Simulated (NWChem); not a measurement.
System: C2H5FSi; SMILES C=C(F)[SiH3]

Computed with NWChem. Pople sets run with spherical d functions. Medium grid unless said otherwise, to which SCAN and Minnesota functionals are sensitive. Structure relaxed at the PBE-D3(BJ)/def2-SVP level. Total energies of different functionals are on different scales.

```json
[
 {"level": "B3LYP/6-31G*", "energy (Ha)": "-468.5104", "highest occupied level (eV)": "-7.15", "orbital gap (eV)": "6.95", "dipole (D)": "1.21"},
 {"level": "PBE/6-31G*", "energy (Ha)": "-468.1290", "highest occupied level (eV)": "-6.15", "orbital gap (eV)": "5.16", "dipole (D)": "1.04"},
 {"level": "M06-2X/6-31G*", "energy (Ha)": "-468.3832", "highest occupied level (eV)": "-8.70", "orbital gap (eV)": "9.61", "dipole (D)": "1.33"},
 {"level": "N12/6-31G*", "energy (Ha)": "-468.4015", "highest occupied level (eV)": "-6.00", "orbital gap (eV)": "5.19", "dipole (D)": "1.21"},
 {"level": "MN15/6-31G*", "energy (Ha)": "-468.1663", "highest occupied level (eV)": "-8.15", "orbital gap (eV)": "8.71", "dipole (D)": "1.28"},
 {"level": "PW6B95/6-31G*", "energy (Ha)": "-468.9514", "highest occupied level (eV)": "?", "orbital gap (eV)": "?", "dipole (D)": "1.28"},
 {"level": "Hartree-Fock/6-31G*", "energy (Ha)": "-466.9543", "highest occupied level (eV)": "-10.19", "orbital gap (eV)": "13.94", "dipole (D)": "1.63"},
 {"level": "r2SCAN0/6-31G*", "energy (Ha)": "-468.3418", "highest occupied level (eV)": "-7.65", "orbital gap (eV)": "7.68", "dipole (D)": "1.32"},
 {"level": "MPW1K/6-31G*", "energy (Ha)": "-468.4449", "highest occupied level (eV)": "-8.39", "orbital gap (eV)": "9.00", "dipole (D)": "1.39"}
]
```

Problem. Fill in the missing entries.

Solution. 
- PW6B95/6-31G*, highest occupied level (eV): -7.53
- PW6B95/6-31G*, orbital gap (eV): 7.57
